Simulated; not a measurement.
Troubleshooting the program: a failed run on SnSe2 (P1, 12 atoms in the cell). The aim is a self-consistent single point with DFT, revPBE, plane waves, default PAW files made with PBE.

Cell that was meant: a = 6.5386 Å, b = 6.5386 Å, c = 6.5386 Å, α = 90.00°, β = 90.00°, γ = 90.00°.

Part of the input:

Input for the program:
```yaml
    - { symbol: Se, position: [0.118416, 0.881865, 0.384417] }
    - { symbol: Se, position: [0.387120, 0.113841, 0.888306] }
    - { symbol: Se, position: [0.881733, 0.385724, 0.114945] }
basis:
  ecutwfc: 65.0
kpoints:
  mp_grid: { grid: [2, 2, 2] }
hamiltonian:
```

Output (repeated stretches shortened):

```
SCF iter   1: F=—  HF=-63850.464770 eV  |F-HF|=—  |Δ(HF+E_count)|=         —  Δρ=1.44e0  dr2=4.30e3  ethr=1.77e-3  ⟨swp⟩=1.0  Hψ=2601  notcnv=0
all-band conjugate gradients solve this SCF's bands
preconditioner: auto → LDOS
SCF iter   2: F=—  HF=-60474.765899 eV  |F-HF|=—  |Δ(HF+E_count)|=    3.38e3  Δρ=3.69e-1  dr2=3.57e2  ethr=1.77e-3  ⟨swp⟩=13.4  Hψ=6417  notcnv=0  defer=21
   [... lines left out ...]
SCF iter  12: F=—  HF=-60125.551763 eV  |F-HF|=—  |Δ(HF+E_count)|=   1.67e-5  Δρ=1.21e-4  dr2=3.45e-5  ethr=5.36e-8  ⟨swp⟩=1.0  Hψ=873  notcnv=0  defer=31
SCF iter  13: F=—  HF=-60125.551756 eV  |F-HF|=—  |Δ(HF+E_count)|=   6.89e-6  Δρ=5.83e-5  dr2=7.51e-6  ethr=1.88e-8  ⟨swp⟩=1.0  Hψ=873  notcnv=0  defer=31
SCF iter  14: F=-60125.551754 eV  HF=-60125.551754 eV  |F-HF|=3.37e-8  |Δ(HF+E_count)|=   1.66e-6  Δρ=4.05e-6  dr2=5.45e-8  ethr=5.43e-11  ⟨swp⟩=12.6  Hψ=4189  notcnv=0
Error: refused after 14 iterations: one_centre_occupation = 2.37e0 (threshold 2.00e0); read on the Sn atom at site 1 (counted from 0), in its partial waves of l = 1. The loop had accepted its state. The figure is how many electrons the atom's PAW partial-wave expansion lays in one spin orbital inside its sphere. Of a state that the partial waves describe, at an atom whose sphere does not reach far into another's, it is at most what a level can hold: about one, and more with the corrected tetrahedra; the threshold leaves room over one. Most likely the run has filled a ghost state, a level that the dataset's projectors bind and the atom lacks (a dataset that is sound under one [...]
```

What caused this, and what should be changed?

The fault is a basis or grid far too coarse for these potentials. The error of an incomplete plane-wave basis or grid does not cancel at such settings. To fix it, restore the cutoff that the potentials need and check convergence. The run ended without a result after 14 iterations.

An input that runs soundly differs in these lines (not the only fix; some lines may just follow from the change or write a value another way):
```diff
-basis:
-  ecutwfc: 65.0
```

With that input, the run converged in 7 iterations: free energy E − TS (on the zero of these files) -67908.4240 eV; Fermi level (on the code's own zero) 11.05 eV; pressure 13.06 GPa; largest force (vector length) 0.349 eV/Å (DFT, revPBE, plane waves, default PAW files made with PBE).

On the sound input: the starting cell was generated: these elements placed on a structure prototype, without a prior relaxation; it need not be a known phase or ordering of this composition. Its atoms were displaced at random. With a pressure of about 13 GPa the cell is away from its equilibrium volume at this level. The program's pressure includes its estimate of the finite-basis (Pulay) stress. The run gives no clean gap (levels at the Fermi energy touch, overlap or are partly filled at this smearing), which alone does not show that the compound is a metal. Without a gap this mesh is coarse (it stands for a supercell whose shortest vector is 13 Å).
